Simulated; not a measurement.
# (ScN)3(CdO)1 [001] superlattice, started as rocksalt type: phonons and vibrational spectra

Wanted: vibrations and spectra of (ScN)3(CdO)1 [001] superlattice, started as rocksalt type; the cell is already relaxed.

Calculated with an electronic-structure code; DFT PBEsol, scalar-relativistic, plane waves, PAW.

The structure was built from a prototype and need not be the compound's stable phase.

### Step 1. Starting point

The structure is tetragonal, space group P4/mmm (No. 123). The conventional cell has a = 3.208 Å, b = 3.208 Å, c = 8.984 Å, α = 90.00°, β = 90.00°, γ = 90.00°. Nearest to Cd lie 4 O at 2.27 Å and 2 N at 2.33 Å. Nearest to N lie 5 Sc at 2.16 to 2.27 Å and 1 Cd at 2.33 Å. Nearest to N lie 6 Sc at 2.22 to 2.27 Å. O has 4 Cd at 2.27 Å and 2 Sc at 2.28 Å nearest. Sc has 5 N at 2.22 to 2.27 Å and 1 O at 2.28 Å nearest. Sc has 6 N at 2.16 to 2.27 Å nearest. Farther neighbours and most contacts between anions are not listed.

As a file:

```
Cd N O Sc
1.0
     2.26866    2.26866    0.00000
    -2.26866    2.26866    0.00000
     0.00000    0.00000    8.98434
Cd N O Sc
1 3 1 3
Direct
  0.50000 0.50000 0.75000
  0.50000 0.50000 0.00925
  0.00000 0.00000 0.25000
  0.50000 0.50000 0.49075
  0.00000 0.00000 0.75000
  0.00000 0.00000 0.00326
  0.50000 0.50000 0.25000
  0.00000 0.00000 0.49674
```

### Step 2. Linear response at the zone centre

The cell comes from relaxations at this level that are not shown. The zone centre is the only wavevector solved here; it holds the modes that light can see, as far as symmetry allows. The response to a homogeneous field gives the Born charges and the dielectric tensor.

File input.yaml:

```yaml
crystal:
  lattice:
    - [2.2686633516, 2.2686633516, 0.0]
    - [-2.2686633516, 2.2686633516, 0.0]
    - [0.0, 0.0, 8.9843392354]
  atoms:
    - { symbol: Cd, position: [0.5, 0.5, 0.75] }
    - { symbol: "N", position: [0.5, 0.5, 0.0092535913] }
    - { symbol: "N", position: [0.0, 0.0, 0.25] }
    - { symbol: "N", position: [0.5, 0.5, 0.4907464087] }
    - { symbol: O, position: [0.0, 0.0, 0.75] }
    - { symbol: Sc, position: [0.0, 0.0, 0.0032562476] }
    - { symbol: Sc, position: [0.5, 0.5, 0.25] }
    - { symbol: Sc, position: [0.0, 0.0, 0.4967437524] }
kpoints:
  mp_grid: { grid: [12, 12, 4] }
hamiltonian:
  xc: pbesol
scf:
  occupations: { method: fixed }
output:
  eigenvalues: true
phonons:
  method: dfpt
  dielectric: true
  rigid_motions: translations
```

Started as:

```sh
$ dft run input.yaml --threads 8 --pin off --max-ram 14336MiB --backend cpu --events-out ev --progress --plain --runs-dir out
```

Numbers of over 12 decimals in the logs are rounded to 6 here.

Log:

```text
Engine: dft, aarch64-unknown-linux-gnu
Pseudopotentials: kind: paw
Pseudopotential: Cd, paw, valence charge 20, recommended cutoff 420 eV (normal), Cd.paw
Pseudopotential: N, paw, valence charge 5, recommended cutoff 420 eV (normal), N.paw
Pseudopotential: O, paw, valence charge 6, recommended cutoff 420 eV (normal), O.paw
Pseudopotential: Sc, paw, valence charge 11, recommended cutoff 420 eV (normal), Sc.paw
Functional definition: PBEsol
  exchange = pbesol_x
  correlation = pbesol_c
Crystal: 8 atoms, lattice volume = 92.482 Å³
Basis set: ecut = 420 eV, 1815 PW (Γ), exchange–correlation on 48×48×128 points (8 copies of the dense FFT grid, shifted against one another)
Bands: 45, of which v1, the nominal top of the filled ones, is band 37 counted from 1 (36 counted from 0)
Symmetry: 16 space group operations
k-points: 164 of 576 (irreducible under 2 space group operations, time reversal used)
Non-local potential: Cd, projectors of the file, l = 0: 3, l = 1: 2, l = 2: 2, l = 3: 1
Non-local potential: N, projectors of the file, l = 0: 2, l = 1: 2, l = 2: 1
Non-local potential: O, projectors of the file, l = 0: 2, l = 1: 2, l = 2: 1
Non-local potential: Sc, projectors of the file, l = 0: 3, l = 1: 2, l = 2: 3, l = 3: 1
PAW form: soft (Blöchl's): semilocal exchange-correlation on the pseudo side does not see the compensation charge
PAW frozen core: Cd, regenerated for the run's functional, and the local potential with it (the file was generated under x = pbe(κ = 0.804, μ = 0.219515), c = pbe(β = 0.066725))
PAW frozen core: N, regenerated for the run's functional, and the local potential with it (the file was generated under x = pbe(κ = 0.804, μ = 0.219515), c = pbe(β = 0.066725))
PAW frozen core: O, regenerated for the run's functional, and the local potential with it (the file was generated under x = pbe(κ = 0.804, μ = 0.219515), c = pbe(β = 0.066725))
PAW frozen core: Sc, regenerated for the run's functional, and the local potential with it (the file was generated under x = pbe(κ = 0.804, μ = 0.219515), c = pbe(β = 0.066725))
PAW one-centre angular grid: Cd, 590 points (default); XC on 64 Gauss nodes
PAW one-centre angular grid: N, 110 points (default); XC on 64 Gauss nodes
PAW one-centre angular grid: O, 110 points (default); XC on 64 Gauss nodes
PAW one-centre angular grid: Sc, 590 points (default); XC on 64 Gauss nodes
Initial density: superposition of atomic densities (neutral atoms: chi_scale 0, normalization atom), corrected by the library's trained network
Initial wavefunctions: pseudopotential atomic-orbital guess
Functional: x = pbesol(κ = 0.804, μ = 0.123457), c = pbesol(β = 0.046)
SCF iter   1: F=—  HF=-16226.205667 eV  |F-HF|=—  |Δ(HF+E_count)|=         —  Δρ=1.18e-2  dr2=1.36e-1  ethr=1.77e-3  ⟨swp⟩=3.7  Hψ=21555  notcnv=0  defer=846
preconditioner: auto → Resta (q_TF=auto, 2.629 Å⁻¹)  ε∞=4.5  [insulator: Δε(μ)=0.138 eV  Ē_g=15.908 eV  n_scr=26 (ndim 8)  ℏωp=29.9 eV  f_vac=0.000  ε∞_Penn≈4.5]
SCF iter   2: F=—  HF=-16226.174355 eV  |F-HF|=—  |Δ(HF+E_count)|=   3.13e-2  Δρ=3.91e-3  dr2=1.31e-2  ethr=1.84e-4  ⟨swp⟩=2.0  Hψ=12260  notcnv=0  defer=977
SCF iter   3: F=—  HF=-16226.171313 eV  |F-HF|=—  |Δ(HF+E_count)|=   3.04e-3  Δρ=1.67e-3  dr2=2.79e-3  ethr=1.77e-5  ⟨swp⟩=2.5  Hψ=10346  notcnv=0  defer=984
SCF iter   4: F=—  HF=-16226.170797 eV  |F-HF|=—  |Δ(HF+E_count)|=   5.16e-4  Δρ=9.32e-4  dr2=6.82e-4  ethr=3.76e-6  ⟨swp⟩=2.0  Hψ=8906  notcnv=0  defer=984
SCF iter   5: F=—  HF=-16226.170641 eV  |F-HF|=—  |Δ(HF+E_count)|=   1.57e-4  Δρ=3.14e-4  dr2=1.22e-4  ethr=9.21e-7  ⟨swp⟩=2.0  Hψ=10647  notcnv=0  defer=984
SCF iter   6: F=—  HF=-16226.170618 eV  |F-HF|=—  |Δ(HF+E_count)|=   2.24e-5  Δρ=5.56e-5  dr2=2.86e-6  ethr=1.65e-7  ⟨swp⟩=2.0  Hψ=8695  notcnv=0  defer=536
[...]
WARN: field response: ε∞ stands inside a basis, on 20×20×8 points; the force constants stand on the 12×12×4 k-mesh, whose period is 11.19 times the interband length at k = (0.0000, 0.0000, -0.5000), direct gap 0.262 eV, under 14: take them and everything formed from them as unconverged, and compare with a denser kpoints.mp_grid
SCF converged after 11 iterations
Free energy (F): -16226.170607 eV
Harris-Foulkes:  -16226.170607 eV  (|F-HF|=0.00e0)
Internal energy: -16226.170607 eV  (E = F + TS)
E sigma→0 (E₀):  -16226.170607 eV
Fermi energy:    13.061197 eV
--- Per-component energies (eV) ---
  E_band       = -628.931446
  E_kinetic    = 1861.965727
  E_local      = -6075.776226  (includes V_loc(G=0)·N_el)
  E_nonlocal   = 465.193314
  E_hartree    = 2517.501426
  E_xc         = -744.626126
  E_vxc        = -938.651880  (∫ρ·V_xc dr)
  E_paw        = -7327.055032  (= ΣΔE_a)
  E_vpaw       = -976.667875  (= ΣTr[D̂ρ^β])
  E_aug_tail   = 0.002715  (compensation charges beyond the density's cutoff)
  E_ewald      = -6924.225024
  E_core_change = 0.848619  (= ΣΔE_core)
  E_smearing   = -0.000000  (= −TS)
  E_closure    = -0.000000  (closes the sum)
  Σ components = -16226.170607   (vs F -16226.170607, Δ=0.00e0)
--- Band table (eV; the first three rows and the last of 164) ---
  k-point 0: bands = [... 33 lower, 12.4174, 12.5175, 13.0238, 13.0238, 13.3415, 14.0096, 14.9367, 15.1995, ... 4 higher]
  k-point 1: bands = [... 33 lower, 12.3859, 12.3859, 13.0431, 13.0431, 13.3322, 14.0270, 15.1910, 15.5462, ... 4 higher]
  k-point 2: bands = [... 33 lower, 12.3509, 12.3509, 13.0612, 13.0612, 13.3232, 14.0441, 15.1823, 16.1239, ... 4 higher]
  k-point 163: bands = [... 33 lower, 11.2887, 11.7242, 11.9303, 11.9303, 14.4886, 14.4886, 16.0190, 16.0190, ... 4 higher]
--- Phonons (Γ-DFPT): 12 representative perturbations + reference, on 164 of 576 k-points (Σ response iterations 38) ---
  k mesh reduced under 2 symmetry operations, with k and −k counted as one. Each operation leaves every solved perturbation unchanged. A smaller set is not considered because the run solves the response to a homogeneous field
  ASR residual: 1.502e-4 → 0.000e0 eV/Å²; symmetrization residual: 2.702e-5 eV/Å²
  ASR residual per site (eV/Å²): 2.13e-5 3.75e-5 1.50e-4 3.75e-5 4.39e-5 2.83e-5 1.26e-4 2.83e-5
  Γ frequencies (cm⁻¹): 0.00 0.00 0.00 104.73 104.73 162.21 162.21 168.98 182.89 182.89 217.62 242.40 242.40 262.32 262.32 263.12 318.24 327.16 327.16 406.76 406.76 525.57 583.00 626.69
  ε∞ (high-frequency dielectric tensor):
       10.067000    -0.000000     0.000000
       -0.000000    10.067000     0.000000
        0.000000     0.000000     8.146361
  ε⁰ (static dielectric tensor: ions relaxed, cell fixed):
       64.539980     0.000000    -0.000000
        0.000000    64.539980     0.000000
       -0.000000     0.000000    52.524257
  ε⁰ − ε∞ (ionic part):
       54.472979     0.000000    -0.000000
        0.000000    54.472979     0.000000
       -0.000000     0.000000    44.377896
  softest optical mode at Γ: 104.73 cm⁻¹; the repairs (sum rule, projections) moved no ω² at Γ by more than (3.94 cm⁻¹)²
  Born effective charges Z* (e; rows j = field, columns β = displacement):
    site 0:
         2.33395   -0.00000    0.00000
        -0.00000    2.33395    0.00000
        -0.00000    0.00000    2.96434
    site 1:
        -4.26726   -0.00000   -0.00000
        -0.00000   -4.26726    0.00000
[...]
site 2:
[...]
site 3:
[...]
site 4:
[...]
site 5:
[...]
site 6:
[...]
site 7:
[...]
Z* charge neutrality: 1.697e-2 e pre-enforcement
  solved inside a basis spanned on kpoints, on 20×20×8 k-points, which do not settle them: ε∞ is read to err by 8.2e-1, Z* by 3.9e-1 e (field_mesh: kpoints solves on kpoints); Z* is corrected for what the basis lacks
  optical modes at Γ without the LO–TO term, one row a degenerate level:
      ω (cm⁻¹)  modes    IR ((D/Å)²/amu)
[...]
optical modes at Γ + LO–TO along q̂ = [1.0000, 0.0000, 0.0000]:
      ω (cm⁻¹)  modes    IR ((D/Å)²/amu)
[...]
optical modes at Γ + LO–TO along q̂ = [0.0000, 1.0000, 0.0000]:
      ω (cm⁻¹)  modes    IR ((D/Å)²/amu)
[...]
optical modes at Γ + LO–TO along q̂ = [0.0000, 0.0000, 1.0000]:
      ω (cm⁻¹)  modes    IR ((D/Å)²/amu)
[...]
406.76      2             4.8770
        420.15      1            20.2790
        565.06      1             4.9831
        626.69      1             0.0000
        663.97      1            72.6648
```

Wall time 3.9 min (8 threads of Arm Neoverse V1, shared host); peak memory 3.2 GiB; 29 min of CPU time.

In the SCF lines HF is the Harris–Foulkes energy and dr2 the Hartree energy of the density residual, in eV; the loop may stop once dr2 is under the threshold and the program's other checks hold. Hψ counts applications of the Hamiltonian.

Numbers from this step:

- gap on the k-mesh: 0.2620 eV
- volume per atom: 11.56 Å³
- sum-rule residual before enforcement: 1.50e-4 eV/Å²
- miss of the charge sum rule: 0.01697 e
- estimated error of the dielectric tensor: 0.8223
- estimated error of the Born charges: 0.3941 e
- point group: 4/mmm
- highest optical mode at the zone centre (no LO-TO term): 626.7 cm⁻¹
- lowest optical zone-centre mode: 104.7 cm⁻¹
- mean high-frequency dielectric constant: 9.427
- largest Born charge (third of the trace): 4.198 e
- mean static dielectric constant: 60.53
- top of the zone-centre spectrum with the field: 664.0 cm⁻¹

Without the LO-TO term. Patterns of degenerate modes are one choice out of their space. Modes at Γ, with each element's share of the kinetic energy:

```csv
mode,frequency (cm⁻¹),symmetry,Cd %,N %,O %,Sc %
1,0.0,acoustic,37,14,5,44
2,0.0,acoustic,37,14,5,44
3,0.0,acoustic,37,14,5,44
4,104.7,Eu,54,5,3,38
5,104.7,Eu,54,5,3,38
6,162.2,Eg,0,2,0,98
7,162.2,Eg,0,2,0,98
8,169.0,A2u,55,15,18,11
9,182.9,Eu,0,31,1,68
10,182.9,Eu,0,31,1,68
11,217.6,A2u,7,5,47,41
12,242.4,Eu,2,55,2,41
13,242.4,Eu,2,55,2,41
14,262.3,Eg,0,98,0,2
15,262.3,Eg,0,98,0,2
16,263.1,A1g,0,10,0,90
17,318.2,A2u,0,5,11,84
18,327.2,Eu,0,91,0,9
19,327.2,Eu,0,91,0,9
20,406.8,Eu,7,5,88,0
21,406.8,Eu,7,5,88,0
22,525.6,A2u,0,83,12,5
23,583.0,A2u,0,78,8,14
24,626.7,A1g,0,90,0,10
```

Displacements in mode 5 (104.7 cm⁻¹), the largest set to 1:
```
Cd1  0.00  1.00  0.00
N2   0.00 -0.41  0.00
N3   0.00 -0.65  0.00
N4   0.00 -0.41  0.00
O5   0.00  0.64  0.00
Sc6  0.00 -0.70  0.00
Sc7  0.00 -0.86  0.00
Sc8  0.00 -0.70  0.00
```

Displacements in mode 21 (406.8 cm⁻¹), the largest set to 1:
```
Cd1  0.00 -0.10  0.00
N2   0.00 -0.18  0.00
N3   0.00  0.00  0.00
N4   0.00 -0.18  0.00
O5  -0.02  1.00  0.00
Sc6  0.00 -0.01  0.00
Sc7  0.00  0.03  0.00
Sc8  0.00 -0.01  0.00
```

High-frequency dielectric tensor, which the program warns is not settled by the k meshes in reach. Tensor:

```csv
,x,y,z
x,10.07,0,0
y,0,10.07,0
z,0,0,8.146
```

Static dielectric tensor, which the program warns is not settled by the k meshes in reach. Tensor:

```csv
,x,y,z
x,64.54,0,0
y,0,64.54,0
z,0,0,52.52
```

Optical modes at the zone centre, without and with the macroscopic field of the longitudinal modes; each column is sorted by frequency, so a row need not hold one and the same mode. Modes with and without the field, by row:

```csv
rank among optical modes,no field (cm⁻¹),"q along (1, 0, 0) (cm⁻¹)","q along (0, 0, 1) (cm⁻¹)"
1,104.7,104.7,104.7
2,104.7,106.1,104.7
3,162.2,162.2,162.2
4,162.2,162.2,162.2
5,169,169,181.6
6,182.9,182.9,182.9
7,182.9,199.2,182.9
8,217.6,217.6,242.4
9,242.4,242.4,242.4
10,242.4,262.3,262.3
11,262.3,262.3,262.3
12,262.3,263.1,263.1
13,263.1,313.3,318.1
14,318.2,318.2,327.2
15,327.2,327.2,327.2
16,327.2,403,406.8
17,406.8,406.8,406.8
18,406.8,525.6,420.1
19,525.6,583,565.1
20,583,586.2,626.7
21,626.7,626.7,664
```

Born charge (rows field, columns displacement) (e), principal values of the symmetric part by kind of site:

```csv
atom,atoms with these values,low,middle,high,mean
Cd1,1,2.33,2.33,2.96,2.54
N2,2,-4.27,-4.27,-3.27,-3.94
N3,1,-3.75,-3.75,-3.15,-3.55
O5,1,-4.10,-2.69,-2.69,-3.16
Sc6,2,3.87,4.36,4.36,4.20
Sc7,1,3.09,3.91,3.91,3.64
```

In full for Sc6:

```
4.36 0.00 0.00
0.00 4.36 0.00
0.00 0.00 3.87
```

Transverse modes. Infrared lines, with heights relative to the strongest:

```csv
position (cm⁻¹),relative intensity
105,1.3
162,0.0
169,13
183,38
218,38
242,100
262,0.0
263,0.0
318,0.0
327,22
407,3.3
526,11
583,4.3
627,0.0
```

Before it was imposed, the acoustic sum rule was missed by 1.5e-4 eV/Å² and the charge sum rule by 0.017 e. Small misses are needed for a sound result but don't prove that mesh and cutoff are converged. The lowest optical mode is real, 105 cm⁻¹.

The log warns of the k mesh: “the force constants stand on the 12×12×4 k-mesh, whose period is 11.19 times the interband length at k = (0.0000, 0.0000, -0.5000), direct gap 0.262 eV, under 14: take them and everything formed from them as unconverged”.

### Step 3. Another isotope, element Cd, natural mass 112.414 amu

An isotope changes the mass and not the force constants, so no new electronic calculation is needed; the shifts show which modes move this element.

The same force constants with the mass of Cd changed from 112.414 to 115.905 u (phonopy, no LO-TO term). Both lists are sorted by frequency; levels can cross, so a row need not hold one and the same mode. Modes under 3 cm⁻¹ are left out. Isotope shifts, by row:

```csv
q,rank,natural mass (cm⁻¹),changed mass (cm⁻¹)
0 0 0,4,104.7,103.9
0 0 0,5,104.7,103.9
0 0 0,6,162.2,162.2
0 0 0,7,162.2,162.2
0 0 0,8,169,167.6
0 0 0,9,182.9,182.9
0 0 0,10,182.9,182.9
0 0 0,11,217.6,217.4
0 0 0,12,242.4,242.3
0 0 0,13,242.4,242.3
0 0 0,14,262.3,262.3
0 0 0,15,262.3,262.3
0 0 0,16,263.1,263.1
0 0 0,17,318.2,318.2
0 0 0,18,327.2,327.2
0 0 0,19,327.2,327.2
0 0 0,20,406.8,406.4
0 0 0,21,406.8,406.4
0 0 0,22,525.6,525.5
0 0 0,23,583,583
0 0 0,24,626.7,626.7
```

A mode of this element alone would shift by -1.52 %. The highest zone-centre frequency without the field goes from 626.7 to 626.7 cm⁻¹ (+0.0 %). The product of the frequency ratios over all optical modes at Γ is 0.972; the product rule, (m/m′)^(3k/2) (M′/M)^(3/2) with k = 1 such atoms and M the mass of the cell, gives 0.972.

### Step 4. Another isotope, element N, natural mass 14.007 amu

The same for N, from 14.01 to 15.00 u.

A mode of this element alone would shift by -3.37 %. The highest zone-centre frequency without the field goes from 626.7 to 607.9 cm⁻¹ (-3.0 %). The product of the frequency ratios over all optical modes at Γ is 0.745; the product rule, (m/m′)^(3k/2) (M′/M)^(3/2) with k = 3 such atoms and M the mass of the cell, gives 0.746.

### Step 5. Isotope substitution, element O, natural mass 15.999 amu

The same for O, from 16.00 to 18.00 u.

The same force constants with the mass of O changed from 15.999 to 17.999 u (phonopy, no LO-TO term). Both lists are sorted by frequency; levels can cross, so a row need not hold one and the same mode. Modes under 3 cm⁻¹ are left out. Isotope shifts, by row:

```csv
q,rank,natural mass (cm⁻¹),changed mass (cm⁻¹)
0 0 0,4,104.7,104.5
0 0 0,5,104.7,104.5
0 0 0,6,162.2,162.2
0 0 0,7,162.2,162.2
0 0 0,8,169,166.9
0 0 0,9,182.9,182.8
0 0 0,10,182.9,182.8
0 0 0,11,217.6,211.8
0 0 0,12,242.4,242
0 0 0,13,242.4,242
0 0 0,14,262.3,262.3
0 0 0,15,262.3,262.3
0 0 0,16,263.1,263.1
0 0 0,17,318.2,316.4
0 0 0,18,327.2,327.1
0 0 0,19,327.2,327.1
0 0 0,20,406.8,386.3
0 0 0,21,406.8,386.3
0 0 0,22,525.6,522
0 0 0,23,583,580.7
0 0 0,24,626.7,626.7
```

A mode of this element alone would shift by -5.72 %. The highest zone-centre frequency without the field goes from 626.7 to 626.7 cm⁻¹ (+0.0 %). The product of the frequency ratios over all optical modes at Γ is 0.846; the product rule, (m/m′)^(3k/2) (M′/M)^(3/2) with k = 1 such atoms and M the mass of the cell, gives 0.846.

### Step 6. What came out

| Quantity | Value |
| --- | --- |
| space group (within 0.01 Å) | P4/mmm |
| volume per atom | 11.6 Å³ |
| gap on the k-mesh | 0.262 eV |
| highest optical mode at the zone centre (no LO-TO term) | 627 cm⁻¹ |
| top of the zone-centre spectrum with the field | 664 cm⁻¹ |
| lowest optical zone-centre mode | 105 cm⁻¹ |
| mean high-frequency dielectric constant | 9.43 |
| mean static dielectric constant | 60.5 |
| largest Born charge (third of the trace) | 4.20 e |
| imaginary modes at Γ (the only wavevector solved) | none |

The structure is stable against zone-centre distortions, since no mode there is imaginary; runs at other wavevectors are not part of this account. Without the field, the optical modes at Γ span 105 to 627 cm⁻¹. The dispersion is not part of this account. The highest mode in this list at Γ, 626.7 cm⁻¹, is mostly motion of N (90 % of the kinetic energy). With the macroscopic field of the longitudinal modes the top of the zone-centre spectrum lies at 664 cm⁻¹, against 627 cm⁻¹ without it. Lattice motion raises the mean dielectric constant from 9.427 to 60.53. The strongest infrared line is at 242 cm⁻¹. With the field response the log warns that the k mesh is coarse for the force constants too, so the frequencies may not be converged. In this run the field response is not settled by the k meshes in reach, so its dielectric tensor, Born charges and longitudinal modes are rough. The starting cell was built on a prototype and not taken from a measurement, so the phase need not exist. These are harmonic frequencies at zero temperature: anharmonic shifts, linewidths and thermal expansion are left out.

[Logs are printed without paths, hosts, clocks, repeated set-up lines and the standing remarks that a program may print on its own settings, such as how far it seeks lower states.]

[Hosts, paths, dates, database ids (printed as entryN), source tags and the programs' standing remarks are cut or masked in the printed files.]
